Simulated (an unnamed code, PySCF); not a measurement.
C2Br2ClF, SMILES FC(Cl)=C(Br)Br. Atoms are numbered in the order given.

```xyz
6

F     -2.3788    -0.2706     0.0000
C     -1.1521    -0.7416     0.0000
Cl    -1.0781    -2.4428     0.0000
C     -0.0851     0.0743     0.0000
Br    -0.3333     1.9269     0.0000
Br     1.6656    -0.5640     0.0000
```

The structure is a stationary point at PBE0-D3(BJ)/def2-SVP. This is a generated structure with no PubChem entry under its InChIKey; it may be hypothetical.

Two levels are set side by side: PBE-D3(BJ)/def2-SVP (unnamed code) and PBE0-D3(BJ)/def2-SVP (unnamed code). Each level has its own optimised geometry; the coordinates shown are those of the second. Frequencies come from the Hessian of PySCF at each geometry. Differences are taken from unrounded values.

| quantity | PBE0-D3(BJ) |
|---|---|
| mean bond length (Å) | 1.619 |
| bond F1–C2 (Å) | 1.314 |
| bond C2–Cl3 (Å) | 1.703 |
| bond C2–C4 (Å) | 1.343 |
| bond C4–Br5 (Å) | 1.869 |
| bond C4–Br6 (Å) | 1.863 |
| highest harmonic wavenumber (cm⁻¹) | 1721 |
| mean harmonic wavenumber (cm⁻¹) | 595 |
| zero-point energy (kcal/mol) | 10.20 |

### Question
What does PBE-D3(BJ) give, and how far is it from PBE0-D3(BJ)? (The exact figures need the calculation; the answer reports its results.)

### Answer

```tsv
quantity	PBE-D3(BJ)	PBE-D3(BJ) minus PBE0-D3(BJ)
mean bond length (Å)	1.634	0.015
bond F1–C2 (Å)	1.329	0.015
bond C2–Cl3 (Å)	1.718	0.015
bond C2–C4 (Å)	1.357	0.014
bond C4–Br5 (Å)	1.885	0.016
bond C4–Br6 (Å)	1.879	0.015
highest harmonic wavenumber (cm⁻¹)	1633	-87
mean harmonic wavenumber (cm⁻¹)	562	-33
zero-point energy (kcal/mol)	9.64	-0.56
```

Exact exchange shortens and stiffens bonds; PBE has none. Differences between two approximate levels are no errors against the true value.
